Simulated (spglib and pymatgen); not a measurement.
An unreduced description of a crystal follows.

```
In6Se7
1.0
    6.20767     4.13433    17.70178
  -13.03231     0.00000    17.70178
   -3.41232     0.00000    17.70178
In Se
12 14
Cartesian
 -6.13899   0.09294  18.17778
-13.63246   0.05284  30.00257
-11.29167   2.16507  40.69090
  0.41127   2.14191  16.93512
 -1.65015   2.12000  20.37280
 -3.99094   0.09790   9.68447
 -4.40871   2.16713  26.01967
 -5.26425   2.16837  21.87922
-15.69388   0.07475  33.44026
-10.87390   0.09997  24.35570
 -6.60604   0.10121  10.79437
 -9.14362   2.16010  32.19759
 -4.23260   0.08550  13.53814
 -7.82992   2.11380  34.60503
 -0.98155   0.09749   2.65155
-11.05001   2.15266  36.83723
 -3.05740   2.17127  23.56089
 -9.39689   0.09542  22.00845
 -5.88572   2.16259  28.36693
 -2.62823   0.09335   7.37615
-10.77382   0.06607  17.97775
-12.22521   0.10410  26.81448
-12.65438   2.16052  42.99922
 -7.45269   0.04664  15.77034
 -4.50879   2.13323  32.39762
  2.14357   2.16465  12.32026
```

### Question
Find the space group, the conventional cell and the occupied Wyckoff positions.

### Answer
Monoclinic, point group 2, Pearson symbol mP26; the primitive cell holds 26 atoms. Sites, in one of the equivalent choices of origin:

Space group P2₁ (No. 4); a = 9.620 Å, b = 4.134 Å, c = 18.028 Å, α = 90.00°, β = 100.91°, γ = 90.00°

```json
[
 {"atom": "In", "site": "2a", "symmetry": "1", "x": "0.4737", "y": "0.7433", "z": "0.2720"},
 {"atom": "In", "site": "2a", "symmetry": "1", "x": "0.6717", "y": "0.2486", "z": "0.5338"},
 {"atom": "In", "site": "2a", "symmetry": "1", "x": "0.0157", "y": "0.7530", "z": "0.6040"},
 {"atom": "In", "site": "2a", "symmetry": "1", "x": "0.3527", "y": "0.2547", "z": "0.0470"},
 {"atom": "In", "site": "2a", "symmetry": "1", "x": "0.0688", "y": "0.7542", "z": "0.1242"},
 {"atom": "In", "site": "2a", "symmetry": "1", "x": "0.1808", "y": "0.2550", "z": "0.8131"},
 {"atom": "Se", "site": "2a", "symmetry": "1", "x": "0.7593", "y": "0.2541", "z": "0.2731"},
 {"atom": "Se", "site": "2a", "symmetry": "1", "x": "0.2462", "y": "0.2536", "z": "0.1796"},
 {"atom": "Se", "site": "2a", "symmetry": "1", "x": "0.4701", "y": "0.2465", "z": "0.4073"},
 {"atom": "Se", "site": "2a", "symmetry": "1", "x": "0.5561", "y": "0.7557", "z": "0.0919"},
 {"atom": "Se", "site": "2a", "symmetry": "1", "x": "0.1209", "y": "0.7512", "z": "0.3419"},
 {"atom": "Se", "site": "2a", "symmetry": "1", "x": "0.8358", "y": "0.2531", "z": "0.0062"},
 {"atom": "Se", "site": "2a", "symmetry": "1", "x": "0.1691", "y": "0.2418", "z": "0.5320"}
]
```

Structure: Materials Project mp-567596, relaxed with DFT. (spglib and pymatgen; tolerance 0.01 Å.)
